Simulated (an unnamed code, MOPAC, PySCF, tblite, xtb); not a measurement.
Energy landscape of CH3, doublet: map of symmetric stretch and umbrella angle. Scanned: C-H bond length and angle between the C-H bonds and the threefold axis (90 = planar).

Levels: GFN2-xTB, 300 K electronic temperature (tblite); UHF/def2-SVP (PySCF); FCI/def2-SVP = unnamed code with full CI/def2-SVP, frozen core; UHF/def2-SVP (unnamed code); MP2/def2-SVP = MP2 on UHF/def2-SVP, frozen core in the unnamed code; CCSD/def2-SVP = CCSD on UHF/def2-SVP, frozen core run with the unnamed code; CCSD(T)/def2-SVP = CCSD(T) on UHF/def2-SVP, frozen core (unnamed code); CASSCF(7,7)/def2-SVP (unnamed code); MRCISD+Q/def2-SVP = FIC MRCISD+Q on CASSCF(7,7)/def2-SVP, frozen core run with the unnamed code; NEVPT2/def2-SVP = SC NEVPT2 on CASSCF(7,7)/def2-SVP, frozen core (unnamed code); NEVPT4(SD)/def2-SVP = FIC NEVPT4(SD) on CASSCF(7,7)/def2-SVP, frozen core in the unnamed code; CCSDT/def2-SVP = CCSDT on UHF/def2-SVP, frozen core run with the unnamed code; CCSDT(Q)/def2-SVP = CCSDT(Q) on UHF/def2-SVP, frozen core (unnamed code); UKS-PBE0/def2-SVP = unrestricted PBE0/def2-SVP in the unnamed code; UKS-PBE/def2-SVP = unrestricted PBE/def2-SVP (unnamed code); AM1, unrestricted, heats of formation (MOPAC); PM3, unrestricted, heats of formation (MOPAC); GFN1-xTB (xtb); UKS-B3LYP/6-31G* = unrestricted B3LYP/6-31G*, spherical d (PySCF); UKS-B3LYP/LANL2DZ = unrestricted B3LYP/LANL2DZ (PySCF 2.14.0); UKS-M06-2X/6-31G* = unrestricted M06-2X/6-31G*, spherical d (PySCF); UHF/3-21G = unrestricted Hartree-Fock/3-21G (PySCF).

Energies in kcal/mol at chosen points (x: C-H bond length (Å); y: angle between the C-H bonds and the threefold axis (90 = planar) (°)), relative to x = 1.06, y = 90:

| method | (1.24, 122.11) | (1.06, 122.11) | (1.16, 90) | (1.24, 122.11) | (1.35, 109.81) | (0.95, 90) | (1.29, 118.73) |
|---|---|---|---|---|---|---|---|
| GFN2-xTB | 43.3 | 28.5 | 8.9 | 43.3 | 56.7 | 23.0 | 48.4 |
| UHF | 48.8 | 32.1 | 6.7 | 48.8 | 62.5 | 28.9 | 54.5 |
| FCI/def2-SVP | 41.3 | 30.2 | 4.0 | 41.3 | 53.1 | 31.7 | 46.1 |
| UHF/def2-SVP | 48.8 | 32.1 | 6.7 | 48.8 | 62.5 | 28.9 | 54.5 |
| MP2/def2-SVP | 43.9 | 30.2 | 5.3 | 43.9 | 57.3 | 30.5 | 49.3 |
| CCSD/def2-SVP | 42.3 | 30.5 | 4.3 | 42.3 | 54.4 | 31.4 | 47.2 |
| CCSD(T)/def2-SVP | 41.5 | 30.3 | 4.0 | 41.5 | 53.4 | 31.6 | 46.3 |
| CASSCF(7,7)/def2-SVP | 35.5 | 29.4 | 1.3 | 35.5 | 44.6 | 34.2 | 38.9 |
| MRCISD+Q/def2-SVP | 41.5 | 30.3 | 4.1 | 41.5 | 53.3 | 31.6 | 46.2 |
| NEVPT2/def2-SVP | 39.9 | 30.3 | 3.2 | 39.9 | 50.9 | 32.4 | 44.2 |
| NEVPT4(SD)/def2-SVP | 41.2 | 30.2 | 3.9 | 41.2 | 53.0 | 31.7 | 45.9 |
| CCSDT/def2-SVP | 41.4 | 30.3 | 4.0 | 41.4 | 53.2 | 31.7 | 46.1 |
| CCSDT(Q)/def2-SVP | 41.4 | 30.3 | 4.0 | 41.4 | 53.1 | 31.7 | 46.1 |
| UKS-PBE0/def2-SVP | 41.9 | 29.9 | 4.1 | 41.9 | 54.0 | 31.1 | 46.8 |
| UKS-PBE/def2-SVP | 37.3 | 29.0 | 2.2 | 37.3 | 47.7 | 33.0 | 41.4 |
| AM1 | 54.2 | 43.5 | 5.6 | 54.2 | 67.2 | 30.2 | 59.5 |
| PM3 | 50.9 | 35.6 | 8.2 | 50.9 | 64.0 | 24.8 | 57.6 |
| GFN1-xTB | 40.5 | 24.8 | 7.8 | 40.5 | 57.5 | 25.0 | 46.9 |
| UKS-B3LYP/6-31G* | 44.1 | 31.1 | 5.8 | 44.1 | 55.8 | 28.4 | 48.6 |
| UKS-B3LYP/LANL2DZ | 44.9 | 34.6 | 5.0 | 44.9 | 54.8 | 29.2 | 48.7 |
| UKS-M06-2X/6-31G* | 44.1 | 29.5 | 6.7 | 44.1 | 57.9 | 27.8 | 49.5 |
| UHF/3-21G | 51.0 | 34.1 | 8.7 | 51.0 | 64.0 | 25.5 | 56.2 |
